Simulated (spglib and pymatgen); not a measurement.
A powder of Yb(FeSi)$_{2}$ is tetragonal.

Simulated powder pattern, Ag Kα, λ = 0.560885 Å (kinematic, ideal powder, no thermal factors, no anomalous dispersion; the 18 strongest lines at most, above 1 %, up to 2θ = 30°):

```tsv
2θ (°)	I/Imax (%)
8.77	61
11.44	12
13.01	65
13.31	100
13.58	17
16.21	44
18.45	20
18.85	19
20.84	36
21.20	19
23.00	16
23.48	24
24.96	17
26.51	8.7
26.66	26
26.80	8.8
29.64	4.8
29.90	4.7
```

**Question.** Index the lines and give the lattice centring and cell parameters.

**Answer.** Centring I, a = b = 3.979 Å, c = 9.486 Å, α = β = γ = 90.00°. Lines: 8.77° (101), 11.44° (110), 13.01° (103), 13.31° (112), 13.58° (004), 16.21° (200), 18.45° (211), 18.85° (105), 20.84° (213), 21.20° (204), 23.00° (220), 23.48° (116), 24.96° (215), 26.51° (303), 26.66° (312), 26.80° (224), 29.64° (321), 29.90° (305). The structure behind the pattern has space group I4/mmm (No. 139); the lines alone need not fix it.

The structure is the DFT-relaxed one (GGA, GGA+U or r2SCAN) of Materials Project entry mp-2866. Analysis: spglib and pymatgen, 0.01 Å.
